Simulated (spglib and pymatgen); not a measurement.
Simulated powder pattern, Fe Kα, λ = 1.93735 Å (kinematic, ideal powder, no thermal factors, no anomalous dispersion; the 14 strongest lines at most, above 1 %, up to 2θ = 90°):

| 2θ (°) | I/Imax (%) |
|---|---|
| 14.15 | 13 |
| 33.80 | 18 |
| 37.03 | 86 |
| 38.93 | 100 |
| 44.79 | 18 |
| 47.39 | 14 |
| 53.37 | 41 |
| 64.73 | 7.1 |
| 65.55 | 7.5 |
| 68.00 | 41 |
| 72.16 | 8.9 |
| 78.85 | 13 |
| 79.38 | 7.0 |
| 89.39 | 7.3 |

To which candidate does the pattern belong?
A. BaHBrO, Pnma (No. 62), a = 7.6233 Å, b = 4.4105 Å, c = 10.5088 Å, α = β = γ = 90.00°
B. Ba3In2MoO9, P-3m1 (No. 164), a = b = 5.9578 Å, c = 7.3199 Å, α = β = 90.00°, γ = 120.00°
C. Ba2Cu3(BrO2)2, I4/mmm (No. 139), a = b = 5.6088 Å, c = 14.9518 Å, α = β = γ = 90.00°
D. Ba2InBrO3, P4/nmm, origin choice 1 (No. 129), a = b = 4.3142 Å, c = 15.7332 Å, α = β = γ = 90.00°

D, Ba2InBrO3, P4/nmm, origin choice 1 (No. 129), a = b = 4.3142 Å, c = 15.7332 Å, α = β = γ = 90.00°

Other candidates: Ba3In2MoO9, DFT-relaxed, Materials Project mp-1228643; Ba2Cu3(BrO2)2, DFT-relaxed, Materials Project mp-23129; BaHBrO, DFT-relaxed, Materials Project mp-643036.

Coordinates from mp-555212 of the Materials Project (computed, not measured). (spglib and pymatgen; tolerance 0.01 Å.)
